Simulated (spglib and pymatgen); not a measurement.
LiH6NO6: orthorhombic, a = 6.9391 Å, b = 12.6856 Å, c = 6.0686 Å, α = 90.00°, β = 90.00°, γ = 90.00°.

Give the spacings of the planes (0 -1 1) and (3 -2 1) and the angle between them.

d(0 -1 1) = 5.474 Å, d(3 -2 1) = 2.046 Å, angle between normals 63.7°; both lie in the zone [133].

Compute d for (-2 3 -1) and (3 -1 1) and their interplanar angle.

d(-2 3 -1) = 2.453 Å, d(3 -1 1) = 2.131 Å, angle between normals 153.0°; both lie in the zone [2 -1 -7].

Give the spacings of the planes (3 2 -1) and (1 2 -2) and the angle between them.

d(3 2 -1) = 2.046 Å, d(1 2 -2) = 2.546 Å, angle between normals 42.5°; both lie in the zone [-2 5 4].

The structure is the DFT-relaxed one (GGA, GGA+U or r2SCAN) of Materials Project entry mp-23906. By spglib and pymatgen, symprec 0.01 Å.
